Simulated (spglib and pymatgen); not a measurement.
**LaCrGe₃ structure problem**

An unreduced description of a crystal follows.

```
CELL_PARAMETERS angstrom
     -4.17576    -3.33152     2.66147
      2.39731     1.40120     5.51527
     -2.00871     4.96830     3.06752
ATOMIC_POSITIONS crystal
  Cr 0.81280 0.45387 0.40854
  Cr 0.31280 0.45387 0.40854
  Ge 0.06280 0.64860 0.60327
  Ge 0.06280 0.06440 0.60327
  Ge 0.56280 0.25913 0.79801
  Ge 0.06280 0.64860 0.01907
  Ge 0.56280 0.25913 0.21380
  Ge 0.56280 0.84334 0.21380
  La 0.06280 0.12053 0.07521
  La 0.56280 0.78720 0.74187
```

### Question
Reduce this cell to its standard setting and name the space group.

### Answer
Hexagonal, point group 6/mmm, Pearson symbol hP10; the primitive cell holds 10 atoms. Sites, in one of the equivalent choices of origin:

Space group P6₃/mmc (No. 194); a = 6.1748 Å, b = 6.1748 Å, c = 5.9682 Å, α = 90.00°, β = 90.00°, γ = 120.00°

```tsv
atom	site	symmetry	x	y	z
La	2d	-6m2	0.6667	0.3333	0.2500
Cr	2a	-3m.	0.0000	0.0000	0.0000
Ge	6h	mm2	0.1947	0.3895	0.2500
```

The structure is the DFT-relaxed one (GGA, GGA+U or r2SCAN) of Materials Project entry mp-13005. Worked out with spglib and pymatgen to 0.01 Å.
